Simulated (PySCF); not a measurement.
Gas-phase reaction: SnO + CO → SnO2 + C

Computed with PySCF and rigid-rotor harmonic-oscillator thermochemistry at 1 bar. † marks an energy on the PBE0/def2-TZVP geometry and frequencies. MP2 and CCSD(T) freeze the core. Open shells (unrestricted): C (multiplicity 3, electronic degeneracy 9); the rest are closed-shell singlets. Spin-orbit splitting is ignored; it lowers the true energy and changes the entropy of C. B3LYP is the form with VWN-RPA correlation. Sn: scalar-relativistic def2 core potential, no spin-orbit coupling. SnO2: computed as isolated molecules; such fragments, hydroxides, amides, oligomers or adducts are transient or little studied in the gas. MP2 isn't extrapolated to the basis-set limit; its ΔH°(298 K) is 888.9 kJ in def2-SVP and 839.4 kJ in def2-TZVPP. CCSD(T) isn't extrapolated to the basis-set limit; its ΔH°(298 K) is 881.6 kJ in def2-SVP and 823.0 kJ in def2-TZVPP. The harmonic model lacks anharmonicity and excited electronic states, which grow with temperature; levels with a mode under 35 cm⁻¹ are left out. Warning, large T1 diagnostic: SnO, SnO2 (CCSD(T)/def2-SVP†).

```json
[
 {"level": "B3LYP/def2-TZVP†", "ΔE electronic, kJ": "840", "ΔH°(298 K), kJ": "835", "ΔS°(298 K), J/K": "-16", "ΔG°(2500 K), kJ": "837"},
 {"level": "BLYP/def2-TZVP†", "ΔE electronic, kJ": "830", "ΔH°(298 K), kJ": "824", "ΔS°(298 K), J/K": "-16", "ΔG°(2500 K), kJ": "827"},
 {"level": "CCSD(T)/def2-SVP†", "ΔE electronic, kJ": "887", "ΔH°(298 K), kJ": "882", "ΔS°(298 K), J/K": "-16", "ΔG°(2500 K), kJ": "884"},
 {"level": "HF/def2-TZVP†", "ΔE electronic, kJ": "760", "ΔH°(298 K), kJ": "754", "ΔS°(298 K), J/K": "-16", "ΔG°(2500 K), kJ": "757"},
 {"level": "M06-2X/def2-TZVP†", "ΔE electronic, kJ": "840", "ΔH°(298 K), kJ": "835", "ΔS°(298 K), J/K": "-16", "ΔG°(2500 K), kJ": "837"},
 {"level": "MP2/def2-TZVPP†", "ΔE electronic, kJ": "845", "ΔH°(298 K), kJ": "839", "ΔS°(298 K), J/K": "-16", "ΔG°(2500 K), kJ": "842"},
 {"level": "PBE0/def2-SVP†", "ΔE electronic, kJ": "884", "ΔH°(298 K), kJ": "878", "ΔS°(298 K), J/K": "-16", "ΔG°(2500 K), kJ": "881"},
 {"level": "r2SCAN/def2-TZVP†", "ΔE electronic, kJ": "809", "ΔH°(298 K), kJ": "804", "ΔS°(298 K), J/K": "-16", "ΔG°(2500 K), kJ": "806"},
 {"level": "ωB97X-V/def2-TZVP†", "ΔE electronic, kJ": "840", "ΔH°(298 K), kJ": "835", "ΔS°(298 K), J/K": "-16", "ΔG°(2500 K), kJ": "837"}
]
```
ΔH° is lowest at HF/def2-TZVP† and highest at CCSD(T)/def2-SVP†. No reference value is set beside these.
